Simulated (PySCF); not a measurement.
Gas-phase reaction: C2F5 ⇌ C2F4 + F

Energies from PySCF, thermal terms from the rigid-rotor harmonic-oscillator model, ideal gas at 1 bar. † marks an energy on the PBE0/def2-TZVP geometry and frequencies; other levels use their own. 6-31G* has spherical d functions here. Open shells (unrestricted): C2F5 (multiplicity 2), F (multiplicity 2, electronic degeneracy 6); the rest are closed-shell singlets. Spin-orbit splitting is ignored; it lowers the true energy and changes the entropy of F. B3LYP is the form with VWN-RPA correlation. C2F5: computed as isolated molecules; such fragments, hydroxides, amides, oligomers or adducts are transient or little studied in the gas. The harmonic model lacks anharmonicity and excited electronic states, which grow with temperature; levels with a mode under 35 cm⁻¹ are left out. Internal rotation in C2F5 is treated as a harmonic vibration of one conformer, which makes the entropy rough.

ΔH° and ΔS° at 298 K: B3LYP/6-31G* 319 kJ, 117 J/K; B3LYP/def2-TZVP† 293 kJ, 119 J/K; HF/6-31G* 256 kJ, 119 J/K; HF/def2-TZVP† 240 kJ, 119 J/K; M06-2X/def2-TZVP† 310 kJ, 119 J/K; PBE/def2-SVP 340 kJ, 118 J/K.

Problem. With the heat capacities included, give log10 K (1 bar) at 600, 800, 1000, 1200, 1800 K from B3LYP/6-31G*, B3LYP/def2-TZVP†, HF/6-31G*, HF/def2-TZVP†, M06-2X/def2-TZVP†, PBE/def2-SVP.

Solution. 
```csv
T (K),B3LYP/6-31G*,B3LYP/def2-TZVP†,HF/6-31G*,HF/def2-TZVP†,M06-2X/def2-TZVP†,PBE/def2-SVP
600,-21.6,-19.3,-16.1,-14.6,-20.7,-23.4
800,-14.6,-12.9,-10.4,-9.4,-14.0,-16.0
1000,-10.5,-9.1,-7.1,-6.3,-9.9,-11.5
1200,-7.7,-6.5,-4.9,-4.2,-7.2,-8.6
1800,-3.1,-2.3,-1.2,-0.7,-2.8,-3.7
```
